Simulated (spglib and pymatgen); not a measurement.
Film: Tl9BiTe6, I4/m (No. 87), a = b = 8.9649 Å, c = 13.4032 Å, α = β = γ = 90.00°.

Substrate: Cu, Fm-3m (No. 225), a = b = c = 3.5774 Å, α = β = γ = 90.00°; face (110).

**Question.** How well do low-index faces of Tl9BiTe6 match Cu (110)? Give a small common cell within about 3 % in length and 1 % in angle.

**Answer.** Several could match; the one computed here: lattice matching after Zur and McGill, cells up to 250 Å², about 3 % in length and 1 % in angle, strain as put on the film; geometry alone, chemistry at the interface ignored.

```tsv
film face	film meshes	substrate meshes	area (Å²)	side 1 (Å)	side 2 (Å)	angle (°)	strain 1 (%)	strain 2 (%)
(001)	none	–	–	–	–	–	–	–
(100)	none	–	–	–	–	–	–	–
(110)	2	18	162.9	12.39	13.14	90.0	-2.3	-1.9
(101)	3	24	217.2	8.76	25.17	80.0	-2.3	+2.3
```

Cu: Structure: Materials Project mp-30, relaxed with DFT.

Coordinates from mp-34361 of the Materials Project (computed, not measured). Analysis: spglib and pymatgen, 0.01 Å.
